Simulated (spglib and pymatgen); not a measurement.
Simulated powder pattern, Fe Kα, λ = 1.93735 Å (kinematic, ideal powder, no thermal factors, no anomalous dispersion; the 14 strongest lines at most, above 1 %, up to 2θ = 90°):

| 2θ (°) | I/Imax (%) |
|---|---|
| 12.52 | 58 |
| 18.78 | 48 |
| 21.96 | 52 |
| 28.46 | 30 |
| 31.44 | 78 |
| 32.00 | 32 |
| 35.18 | 100 |
| 37.00 | 29 |
| 37.03 | 35 |
| 39.48 | 47 |
| 48.21 | 19 |
| 52.55 | 20 |
| 54.18 | 30 |
| 61.47 | 20 |

### Question
Pick the candidate that matches the pattern.
A) K2Sb4S7, C2/c (No. 15), a = 10.5021 Å, b = 8.0813 Å, c = 17.8128 Å, α = γ = 90.00°, β = 94.13°
B) Rb3SbS3, P2₁3 (No. 198), a = b = c = 9.8932 Å, α = β = γ = 90.00°
C) K3SbS3, P2₁3 (No. 198), a = b = c = 9.4924 Å, α = β = γ = 90.00°
D) KAlSb4, Pnma (No. 62), a = 10.5286 Å, b = 4.2542 Å, c = 18.1166 Å, α = β = γ = 90.00°

### Answer
A, K2Sb4S7, C2/c (No. 15), a = 10.5021 Å, b = 8.0813 Å, c = 17.8128 Å, α = γ = 90.00°, β = 94.13°

Other candidates: Rb3SbS3, DFT-relaxed, Materials Project mp-1193319; K3SbS3, DFT-relaxed, Materials Project mp-1194266; KAlSb4, DFT-relaxed, Materials Project mp-29373.

Coordinates from mp-27749 of the Materials Project (computed, not measured). By spglib and pymatgen, symprec 0.01 Å.
